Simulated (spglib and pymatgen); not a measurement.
Space group P6/mmm (No. 191); a = b = 5.634 Å, c = 4.639 Å, α = β = 90.00°, γ = 120.00°

```csv
atom,site,symmetry,x,y,z
Eu,1a,6/mmm,0.0000,0.0000,0.0000
Ag,2c,-6m2,0.3333,0.6667,0.0000
Ag,3g,mmm,0.5000,0.5000,0.5000
```

### Question
How many optical modes are there at Γ, of which symmetry, and which show in IR and Raman spectra?

### Answer
Point group 6/mmm, 6 atoms in the primitive cell, 18 modes. Γ = B1g + E2g + 3A2u + B1u + B2u + 4E1u + E2u. Acoustic: A2u + E1u. IR active: 2A2u + 3E1u. Raman active: E2g. Silent: B1g + B1u + B2u + E2u. (Labels as in phonopy's character tables, standard setting.)

Coordinates from mp-542568 of the Materials Project (computed, not measured). Worked out with spglib and pymatgen to 0.01 Å.
